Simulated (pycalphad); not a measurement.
An equivalent pycalphad script:

```python
from pycalphad import Database, equilibrium, calculate, variables as v
import numpy as np
db = Database('COST507.tdb')
comps = ['TI', 'TA', 'VA']
phases = ['BCC_A2', 'HCP_A3', 'LIQUID']
eq = equilibrium(db, comps, phases, {v.X('TA'): 0.048, v.T: np.arange(2850, 499, -50), v.P: 101325, v.N: 1}, output=['HM', 'SM'])
```

All values are pycalphad results on the COST 507 light-alloy database (1999) (1 atm), not direct measurements. These are 1990s assessments: newer ones move some temperatures and phases. Phase fractions are per mole of atoms. Kinetics are ignored, which matters at the lower temperatures.

Results at three of the temperatures:

```
T = 1750.00 K, P = 101325 Pa, N = 1 mol of atoms
G = -106090 J/mol, H = 49122 J/mol, S = 88.69 J/(mol K)  (SER reference)
chemical potentials (J/mol): Ti -103983, Ta -147875
phase             fraction      x(Ti)      x(Ta)
BCC_A2              1.0000     0.9520     0.0480
```

```
T = 1250.00 K, P = 101325 Pa, N = 1 mol of atoms
G = -64338 J/mol, H = 33151 J/mol, S = 77.99 J/(mol K)  (SER reference)
chemical potentials (J/mol): Ti -62905, Ta -92764
phase             fraction      x(Ti)      x(Ta)
BCC_A2              1.0000     0.9520     0.0480
```

```
T = 900.00 K, P = 101325 Pa, N = 1 mol of atoms
G = -39236 J/mol, H = 18253 J/mol, S = 63.88 J/(mol K)  (SER reference)
chemical potentials (J/mol): Ti -38661, Ta -50644
phase             fraction      x(Ti)      x(Ta)
HCP_A3              0.9610     0.9656     0.0344
BCC_A2              0.0390     0.6179     0.3821
```

Changes of the phase set, refined by bisection:

```
T (°C)     phases above     phases below
------  ---------------  ---------------
1728.4           LIQUID  BCC_A2 + LIQUID
1706.3  BCC_A2 + LIQUID           BCC_A2
812.6            BCC_A2  BCC_A2 + HCP_A3
```

BCC_A2 is bcc; HCP_A3 is hcp.
